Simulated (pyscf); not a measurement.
PySCF, gas phase, ωB97X-D3(BJ)/def2-SVP geometries. MP2 and CC: frozen core, UHF for open shells. ΔMP2 is the change of the MP2 total energy from the triple- to the quadruple-zeta basis.

SMILES: ClCCF
```xyz
8

F     -1.0510    -0.5227    -1.9414
C     -0.2755     0.4563    -1.3604
C      0.0212     0.0524     0.0725
Cl     1.0245     1.3036     0.8460
H     -0.8202     1.4149    -1.3843
H      0.6621     0.5651    -1.9307
H     -0.9087    -0.0518     0.6479
H      0.5685    -0.8996     0.1030
```
Charge 0, spin multiplicity 1.

Question: What are the homolytic bond dissociation enthalpies (298 K) of F–CH₂–CH₂–Cl at CCSD(T)/def2-TZVPP + ΔMP2(QZVPP), weakest first?

Answer: C–Cl to •H₂C–CH₂–F + Cl•: 83.6 kcal/mol; C–C to •H₂C–F + •H₂C–Cl: 89.4 kcal/mol; C–H to F–CH₂–CH•–Cl + H•: 98.2 kcal/mol; C–H to F–CH•–CH₂–Cl + H•: 98.4 kcal/mol; C–F to F• + •H₂C–CH₂–Cl: 110.2 kcal/mol. Ring and multiple bonds, and those that leave no two simple radicals, are not listed. F–CH₂–CH•–Cl lies 5.0 kcal/mol over its isomer H₃C–C•(F)–Cl (electronic energy, ωB97M-D3(BJ)). Other isomers of •H₂C–CH₂–Cl, F–CH•–CH₂–Cl, •H₂C–CH₂–F were not searched in full and may lie lower. The CCSD(T) − MP2 part came from the unnamed code, without density fitting, on the same reference. Left out: the spin-orbit lowering of Cl, F.
